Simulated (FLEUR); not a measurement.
# Collinear magnetic orders of FeGe with FLEUR

Aim: find out whether FeGe carries moments, and which collinear order costs least.

Program: FLEUR MaX-R8.1. Level of theory: PBE; all-electron FLAPW, Dirac cores, scalar-relativistic bands. Results are calculated unless marked as measured.

The database entry behind the starting cell differs from later determinations by our own check (about 0.2 % short), so it need not match the best structure at ambient conditions.

**1. The starting structure**

Symmetry: P2_13, No. 198, cubic system. The conventional cell has a = 4.689 Å, b = 4.689 Å, c = 4.689 Å, α = 90.00°, β = 90.00°, γ = 90.00°. Nearest to Fe lie 7 Ge at 2.38 to 2.64 Å. Ge has 7 Fe at 2.38 to 2.64 Å nearest. Farther neighbours are not listed.

Structure file:

```
Fe Ge
1.0
     4.68900    0.00000    0.00000
     0.00000    4.68900    0.00000
     0.00000    0.00000    4.68900
Fe Ge
4 4
Direct
  0.13500 0.13500 0.13500
  0.36500 0.86500 0.63500
  0.63500 0.36500 0.86500
  0.86500 0.63500 0.36500
  0.84200 0.84200 0.84200
  0.65800 0.15800 0.34200
  0.34200 0.65800 0.15800
  0.15800 0.34200 0.65800
```

**2. Start 1: ferro ++++**

The parallel start is the test of whether parallel moments hold.

inpgen writes inp.xml from crystal.txt; cutoffs, mixing, functional, smearing and local orbitals are then set in the file. The k list default-1 (kpts.xml, not shown) is a Γ-centred 8×8×8 mesh; where the ranks do not divide the number of points, some are split in two of half the weight.

The input, inp.xml:

```
<?xml version="1.0" encoding="UTF-8" standalone="no"?>
<fleurInput fleurInputVersion="0.39">
   <comment>
      FeGe
   </comment>
   <calculationSetup>
      <cutoffs Kmax="3.74" Gmax="11.2" GmaxXC="11.2" numbands="0"/>
      <scfLoop itmax="90" minDistance="0.00002" maxIterBroyd="15" imix="Anderson" alpha="0.05" precondParam="0.0" spinf="2.0" sdNocoIR="T"/>
      <coreElectrons ctail="T" frcor="F" kcrel="0" coretail_lmax="0"/>
      <xcFunctional name="pbe" relativisticCorrections="F"/>
      <magnetism jspins="2"/>
      <soc l_soc="F" theta="0.0" phi="0.0" spav="F"/>
      <expertModes spex="0" secvar="F"/>
      <geometryOptimization l_f="F" forcealpha="1.0" forcemix="BFGS" epsdisp="0.00001" epsforce="0.00001"/>
      <ldaU l_linMix="F" mixParam="0.05" spinf="1.0"/>
   </calculationSetup>
   <cell>
      <bzIntegration valenceElectrons="120.0" mode="hist" fermiSmearingEnergy="0.00183747">
         <kPointListSelection listName="default-1"/>
         <xi:include xmlns:xi="http://www.w3.org/2001/XInclude" href="kpts.xml"> </xi:include>
      </bzIntegration>
      <xi:include xmlns:xi="http://www.w3.org/2001/XInclude" href="sym.xml"> </xi:include>
      <bulkLattice scale="1.0">
         <bravaisMatrix>
            <row-1>    8.8609257982493990     0.0000000000000000     0.0000000000000000</row-1>
            <row-2>    0.0000000000000000     8.8609257982493990     0.0000000000000000</row-2>
            <row-3>    0.0000000000000000     0.0000000000000000     8.8609257982493990</row-3>
         </bravaisMatrix>
      </bulkLattice>
   </cell>
   <atomSpecies>
      <species name="Iron (Fe) 2.800" element="Fe" atomicNumber="26">
         <mtSphere radius="2.19" gridPoints="725" logIncrement="0.017"/>
         <atomicCutoffs lmax="8" lnonsphr="6"/>
         <electronConfig flipSpins="F">
            <coreConfig>(1s1/2) (2s1/2) (2p1/2) (2p3/2)</coreConfig>
            <valenceConfig>(3s1/2) (3p1/2) (3p3/2) (4s1/2) (3d3/2) (3d5/2)</valenceConfig>
            <stateOccupation state="(3d3/2)" spinUp="1.4" spinDown="1.0"/>
            <stateOccupation state="(3d5/2)" spinUp="3.0" spinDown="0.6"/>
         </electronConfig>
         <energyParameters s="4" p="4" d="3" f="4"/>
         <lo type="SCLO" l="0" n="3" eDeriv="0"/>
         <lo type="SCLO" l="1" n="3" eDeriv="0"/>
      </species>
      <species name="Germanium (Ge)" element="Ge" atomicNumber="32">
         <mtSphere radius="2.19" gridPoints="725" logIncrement="0.017"/>
         <atomicCutoffs lmax="8" lnonsphr="6"/>
         <electronConfig flipSpins="F">
            <coreConfig>(1s1/2) (2s1/2) (2p1/2) (2p3/2) (3s1/2) (3p1/2) (3p3/2)</coreConfig>
            <valenceConfig>(4s1/2) (3d3/2) (3d5/2) (4p1/2) (4p3/2)</valenceConfig>
            <stateOccupation state="(4p1/2)" spinUp="0.333333" spinDown="0.333333"/>
            <stateOccupation state="(4p3/2)" spinUp="0.666667" spinDown="0.666667"/>
         </electronConfig>
         <energyParameters s="4" p="4" d="3" f="4"/>
      </species>
   </atomSpecies>
   <atomGroups>
      <atomGroup species="Iron (Fe) 2.800">
         <relPos label="                   1">.1350000000 .1350000000 .1350000000</relPos>
         <relPos label="                   2">.3650000000 -.1350000000 -.3650000000</relPos>
         <relPos label="                   3">-.3650000000 .3650000000 -.1350000000</relPos>
         <relPos label="                   4">-.1350000000 -.3650000000 .3650000000</relPos>
         <force calculate="T" relaxXYZ="TTT"/>
      </atomGroup>
      <atomGroup species="Germanium (Ge)">
         <relPos label="                   5">-.1580000000 -.1580000000 -.1580000000</relPos>
         <relPos label="                   6">-.3420000000 .1580000000 .3420000000</relPos>
         <relPos label="                   7">.3420000000 -.3420000000 .1580000000</relPos>
         <relPos label="                   8">.1580000000 .3420000000 -.3420000000</relPos>
         <force calculate="T" relaxXYZ="TTT"/>
      </atomGroup>
   </atomGroups>
   <output dos="F" band="F" slice="F">
      <bandDOS minEnergy="-.5*Htr" maxEnergy="0.5*Htr" sigma="0.015" storeEVData="T"/>
      <plotting iplot="0" polar="F">
         <plot TwoD="T" vec1="  1.0  0.0  0.0" vec2="  0.0  1.0  0.0" vec3="  0.0  0.0  1.0" zero="  0.0  0.0  0.0" file="plot"/>
      </plotting>
      <moessbauerParams electricFieldGradient="F" isomerShift="F" coreHyperfine="F" valenceHyperfine="F"/>
   </output>
</fleurInput>
```

The input, crystal.txt:

```
FeGe
&input film=F cartesian=F /
4.68900000000  0.00000000000  0.00000000000
0.00000000000  4.68900000000  0.00000000000
0.00000000000  0.00000000000  4.68900000000
1.8897261246
1.0 1.0 1.0

8
26 0.13500000000  0.13500000000  0.13500000000 : 2.800
26 0.36500000000  0.86500000000  0.63500000000 : 2.800
26 0.63500000000  0.36500000000  0.86500000000 : 2.800
26 0.86500000000  0.63500000000  0.36500000000 : 2.800
32 0.84200000000  0.84200000000  0.84200000000
32 0.65800000000  0.15800000000  0.34200000000
32 0.34200000000  0.65800000000  0.15800000000
32 0.15800000000  0.34200000000  0.65800000000

&kpt div1=8 div2=8 div3=8 gamma=T /
```

The run is started by

```console
$ OMP_NUM_THREADS=1 inpgen -f crystal.txt > inpgen.log  # inp.xml is then edited as shown
$ OMP_NUM_THREADS=1 mpirun -n 4 fleur_MPI > fleur.log
```

The log of the run:

```text
Welcome to FLEUR        (www.flapw.de)
      MaX-Release 8.1          (www.max-centre.eu)

 ========== k-point set info ==========
 Selected k-point list: default-1
 k-point list type: mesh
 0 x 0 x 0
 Number of k points: 48

 ------------Calculation Setup---------------------------
 Number of MPI-tasks      :            4
 Number of PE/node        :            4
 Number of OMP-threads    :            1
 k-points in parallel     :            4
 pe's per k-point         :            1
 No of k-point loops      :           12
 Eigenvalue solver        :       lapack
 Number of basis functions:          675
 Approximate size of matrices (H+S) per k-point:         0.014 GB
 --------------------------------------------------------
 Iteration:     1   Distance:      19.98763084 me/bohr^3
 Iteration:     2   Distance:      18.05957977 me/bohr^3
 Iteration:     3   Distance:      13.60636086 me/bohr^3
 Iteration:     4   Distance:       8.20235263 me/bohr^3
 Iteration:     5   Distance:       8.32351563 me/bohr^3
 Iteration:     6   Distance:       4.96623605 me/bohr^3
 Iteration:     7   Distance:       4.93106104 me/bohr^3
 Iteration:     8   Distance:       4.28475818 me/bohr^3
 Iteration:     9   Distance:       3.20937812 me/bohr^3
 Iteration:    10   Distance:       2.48437364 me/bohr^3
 Iteration:    11   Distance:       0.76974299 me/bohr^3
 Iteration:    12   Distance:       0.86743980 me/bohr^3
 Iteration:    13   Distance:       0.38074539 me/bohr^3
 Iteration:    14   Distance:       0.41456113 me/bohr^3
 Iteration:    15   Distance:       0.05250747 me/bohr^3
 Iteration:    16   Distance:       0.04830407 me/bohr^3
 Iteration:    17   Distance:       0.04520836 me/bohr^3
 Iteration:    18   Distance:       0.04033177 me/bohr^3
 Iteration:    19   Distance:       0.01956744 me/bohr^3
 Iteration:    20   Distance:       0.02983278 me/bohr^3
 Iteration:    21   Distance:       0.01614498 me/bohr^3
 Iteration:    22   Distance:       0.00642220 me/bohr^3
 Iteration:    23   Distance:       0.00552016 me/bohr^3
 Iteration:    24   Distance:       0.00108774 me/bohr^3
 Iteration:    25   Distance:       0.00043592 me/bohr^3
 Iteration:    26   Distance:       0.00014077 me/bohr^3
 Iteration:    27   Distance:       0.00006909 me/bohr^3
 Iteration:    28   Distance:       0.00003965 me/bohr^3
 Iteration:    29   Distance:       0.00001320 me/bohr^3

 ********************************************************************
 Run finished successfully
 Stop message:
   all done
 ********************************************************************

--- out.xml (last complete iteration) ---
<iteration numberForCurrentRun="   29" overallNumber="   29">
         <energyParameters units="Htr">
            <atomicEP atomType="1" spin="1" branch="4s" branchLowest="-2.80" branchHighest="2.23" value="0.2141729021"/>
            <atomicEP atomType="1" spin="1" branch="4p" branchLowest="-1.53" branchHighest="2.84" value="0.3424296657"/>
            <atomicEP atomType="1" spin="1" branch="3d" branchLowest="-9.99" branchHighest="0.50" value="0.3267965122"/>
            <atomicEP atomType="1" spin="1" branch="4f" branchLowest="-9.99" branchHighest="3.83" value="0.6521785266"/>
            <loAtomicEP atomType="1" spin="1" branch="3s" branchLowest="-29.46" branchHighest="-2.80" value="-2.8099157711"/>
            <loAtomicEP atomType="1" spin="1" branch="3p" branchLowest="-25.00" branchHighest="-1.53" value="-1.5641936542"/>
            <atomicEP atomType="2" spin="1" branch="4s" branchLowest="-5.63" branchHighest="1.11" value="0.0213118909"/>
            <atomicEP atomType="2" spin="1" branch="4p" branchLowest="-3.68" branchHighest="1.80" value="0.2353164011"/>
            <atomicEP atomType="2" spin="1" branch="3d" branchLowest="-9.99" branchHighest="-0.49" value="-0.5084035257"/>
            <atomicEP atomType="2" spin="1" branch="4f" branchLowest="-9.99" branchHighest="3.72" value="0.5944480326"/>
            <atomicEP atomType="1" spin="2" branch="4s" branchLowest="-2.75" branchHighest="2.27" value="0.2239392849"/>
            <atomicEP atomType="1" spin="2" branch="4p" branchLowest="-1.48" branchHighest="2.87" value="0.3503176937"/>
            <atomicEP atomType="1" spin="2" branch="3d" branchLowest="-9.99" branchHighest="0.55" value="0.3627087357"/>
            <atomicEP atomType="1" spin="2" branch="4f" branchLowest="-9.99" branchHighest="3.87" value="0.6586024361"/>
            <loAtomicEP atomType="1" spin="2" branch="3s" branchLowest="-29.44" branchHighest="-2.75" value="-2.7588814683"/>
            <loAtomicEP atomType="1" spin="2" branch="3p" branchLowest="-24.98" branchHighest="-1.48" value="-1.5143809877"/>
            <atomicEP atomType="2" spin="2" branch="4s" branchLowest="-5.63" branchHighest="1.11" value="0.0147108859"/>
            <atomicEP atomType="2" spin="2" branch="4p" branchLowest="-3.68" branchHighest="1.80" value="0.2276895086"/>
            <atomicEP atomType="2" spin="2" branch="3d" branchLowest="-9.99" branchHighest="-0.49" value="-0.5090231292"/>
            <atomicEP atomType="2" spin="2" branch="4f" branchLowest="-9.99" branchHighest="3.72" value="0.5863374453"/>
         </energyParameters>
         <bandgap value="0.0003575566" units="eV"/>
         <sumValenceSingleParticleEnergies value="-66.9065046675" units="Htr"/>
         <FermiEnergy value="0.4034979822" units="Htr"/>
         <valenceDensity>
            <mtCharges spin="1">
               <mtCharge atomType="1" total="7.9602113" s="1.1270612" p="3.1356614" d="3.6894272" f="0.0068295"/>
               <mtCharge atomType="2" total="6.0149637" s="0.5035384" p="0.5027140" d="4.9957081" f="0.0105207"/>
            </mtCharges>
            <mtCharges spin="2">
               <mtCharge atomType="1" total="6.7387116" s="1.1255482" p="3.1377096" d="2.4668836" f="0.0073395"/>
               <mtCharge atomType="2" total="6.0813245" s="0.5128045" p="0.5597261" d="4.9968322" f="0.0100005"/>
            </mtCharges>
            <spinDependentCharge spin="1" total="62.1882161" interstitial="6.2875159" mtSpheres="55.9007002"/>
            <spinDependentCharge spin="2" total="57.8117839" interstitial="6.5316398" mtSpheres="51.2801442"/>
            <totalCharge value="120.0000000000"/>
         </valenceDensity>
         <coreStates atomType="     1" atomicNumber=" 26" spin="1" kinEnergy="    574.7673766736" eigValSum="   -360.9593038285" lostElectrons=" 0.000000">
            <state n="1" l="0" j="0.5" energy="-256.4891763374" weight="1.0000000000"/>
            <state n="2" l="0" j="0.5" energy="-29.4603952166" weight="1.0000000000"/>
            <state n="2" l="1" j="0.5" energy="-25.3089050399" weight="1.0000000000"/>
            <state n="2" l="1" j="1.5" energy="-24.8504136173" weight="2.0000000000"/>
         </coreStates>
         <coreStates atomType="     1" atomicNumber=" 26" spin="2" kinEnergy="    574.9985398644" eigValSum="   -360.8857260000" lostElectrons=" 0.000000">
            <state n="1" l="0" j="0.5" energy="-256.4893211814" weight="1.0000000000"/>
            <state n="2" l="0" j="0.5" energy="-29.4378495751" weight="1.0000000000"/>
            <state n="2" l="1" j="0.5" energy="-25.2921760246" weight="1.0000000000"/>
            <state n="2" l="1" j="1.5" energy="-24.8331896095" weight="2.0000000000"/>
         </coreStates>
         <coreStates atomType="     2" atomicNumber=" 32" spin="1" kinEnergy="    993.1648559457" eigValSum="   -599.1079305770" lostElectrons=" 0.000543">
            <state n="1" l="0" j="0.5" energy="-402.1350888561" weight="1.0000000000"/>
            <state n="2" l="0" j="0.5" energy="-49.8334744659" weight="1.0000000000"/>
            <state n="2" l="1" j="0.5" energy="-44.2627779081" weight="1.0000000000"/>
            <state n="2" l="1" j="1.5" energy="-43.0914927427" weight="2.0000000000"/>
            <state n="3" l="0" j="0.5" energy="-5.6293063025" weight="1.0000000000"/>
            <state n="3" l="1" j="0.5" energy="-3.7929093862" weight="1.0000000000"/>
            <state n="3" l="1" j="1.5" energy="-3.6356940865" weight="2.0000000000"/>
         </coreStates>
         <coreStates atomType="     2" atomicNumber=" 32" spin="2" kinEnergy="    993.1632240187" eigValSum="   -599.1099329105" lostElectrons=" 0.000546">
            <state n="1" l="0" j="0.5" energy="-402.1353050341" weight="1.0000000000"/>
            <state n="2" l="0" j="0.5" energy="-49.8335585703" weight="1.0000000000"/>
            <state n="2" l="1" j="0.5" energy="-44.2629512562" weight="1.0000000000"/>
            <state n="2" l="1" j="1.5" energy="-43.0916605559" weight="2.0000000000"/>
            <state n="3" l="0" j="0.5" energy="-5.6295715090" weight="1.0000000000"/>
            <state n="3" l="1" j="0.5" energy="-3.7932150771" weight="1.0000000000"/>
            <state n="3" l="1" j="1.5" energy="-3.6360051761" weight="2.0000000000"/>
         </coreStates>
         <allElectronCharges>
            <spinDependentCharge spin="1" total="118.1882160" interstitial="6.2896461" mtSpheres="111.8985699"/>
            <spinDependentCharge spin="2" total="113.8117839" interstitial="6.5337815" mtSpheres="107.2780024"/>
            <totalCharge value="231.9999999652"/>
         </allElectronCharges>
         <magneticMomentsInMTSpheres units="muBohr">
            <globalMagMoment atomType="1" vec="0.00000   0.00000   1.22150"/>
            <localMagMoment atomType="1" vec="0.00000   0.00000   1.22150"/>
            <globalMagMoment atomType="2" vec="0.00000   0.00000  -0.06636"/>
            <localMagMoment atomType="2" vec="0.00000   0.00000  -0.06636"/>
         </magneticMomentsInMTSpheres>
         <moessbauerParams unitsHFF="kG" unitsIS="e/bohr^3" unitsEFG="Htr/bohr^2">
         </moessbauerParams>
         <totalEnergy value="   -13487.5530104523" units="Htr">
            <sumOfEigenvalues value="    -7747.1580779317">
               <coreElectrons value="-7680.2515732641"/>
               <valenceElectrons value="-66.9065046675"/>
            </sumOfEigenvalues>
            <densityCoulombPotentialIntegral value="-20775.8377988455"/>
            <densityEffectivePotentialIntegral value="-21481.5938807330"/>
            <chargeDenXCDenIntegral value="-543.0326615496"/>
            <FockExchangeEnergyValence value="0.0000000000"/>
            <FockExchangeEnergyCore value="0.0000000000"/>
            <atomTypeDependentContributions atomType="1">
               <electronNucleiInteractionDifferentMTs value="6076.8796502012"/>
               <MadelungTerm value="-47.7568831947"/>
            </atomTypeDependentContributions>
            <atomTypeDependentContributions atomType="2">
               <electronNucleiInteractionDifferentMTs value="10093.5942073897"/>
               <MadelungTerm value="-72.8065114956"/>
            </atomTypeDependentContributions>
            <tkbTimesEntropy value="0.0021977673"/>
            <freeEnergy value="-13487.5552082195"/>
            <extrapolationTo0K value="-13487.5541093359"/>
         </totalEnergy>
         <densityConvergence units="me/bohr^3">
            <chargeDensity spin="1" distance="0.0000065801"/>
            <chargeDensity spin="2" distance="0.0000085339"/>
            <overallChargeDensity distance="0.0000076203"/>
            <spinDensity distance="0.0000131978"/>
         </densityConvergence>
      </iteration>
```

Wall time 6.9 min (4 MPI ranks of Arm Neoverse V1, shared host); peak memory 0.38 GiB.

Spin moment in the muffin-tin sphere by atom:

| atom | spin moment in the muffin-tin sphere (μB) |
| --- | --- |
| Fe1 | 1.22 |
| Fe2 | 1.22 |
| Fe3 | 1.22 |
| Fe4 | 1.22 |
| Ge5 | -0.07 |
| Ge6 | -0.07 |
| Ge7 | -0.07 |
| Ge8 | -0.07 |

Numbers from this step:

```yaml
free_energy: -367015.0743 eV
program_s_band_gap_on_this_mesh_in_a_metal_only_a_level_spacing: 3.58e-4 eV
magnetization: 4.376 μB
final_state: ferromagnetic, with opposed induced moments
```

After 29 cycles the largest moment stands at 1.22 μB.

[end of part 1 of 2]

[Logs and program files are shortened in this print: banners, set-up blocks, solver, clock and traceback lines can be left out without a mark of their own.]

[Logs are printed without paths, hosts, clocks, repeated set-up lines and the standing remarks that a program may print on its own settings, such as how far it seeks lower states.]

[Hosts, paths, dates, database ids (printed as entryN), source tags and the programs' standing remarks are cut or masked in the printed files.]

[Where a cell is said to come from a database of computed structures, the database is the Materials Project.]
